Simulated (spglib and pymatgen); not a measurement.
LiB3 in P4/mbm

Space group P4/mbm (No. 127); a = b = 5.956 Å, c = 4.141 Å, α = β = γ = 90.00°

| atom | site | symmetry | x | y | z |
|---|---|---|---|---|---|
| Li | 4h | m.2m | 0.3206 | 0.1794 | 0.5000 |
| B | 4e | 4.. | 0.0000 | 0.0000 | 0.2939 |
| B | 8i | m.. | 0.1320 | 0.1647 | 0.0000 |

### Question
List all atoms of the conventional cell.

### Answer
16 atoms, in fractional coordinates:

```tsv
atom	x	y	z
Li	0.1794	0.6794	0.5000
Li	0.3206	0.1794	0.5000
Li	0.6794	0.8206	0.5000
Li	0.8206	0.3206	0.5000
B	0.0000	0.0000	0.2939
B	0.0000	0.0000	0.7061
B	0.5000	0.5000	0.2939
B	0.5000	0.5000	0.7061
B	0.1320	0.1647	0.0000
B	0.1647	0.8680	0.0000
B	0.3353	0.3680	0.0000
B	0.3680	0.6647	0.0000
B	0.6320	0.3353	0.0000
B	0.6647	0.6320	0.0000
B	0.8353	0.1320	0.0000
B	0.8680	0.8353	0.0000
```

Coordinates from mp-1222413 of the Materials Project (computed, not measured). (spglib and pymatgen; tolerance 0.01 Å.)
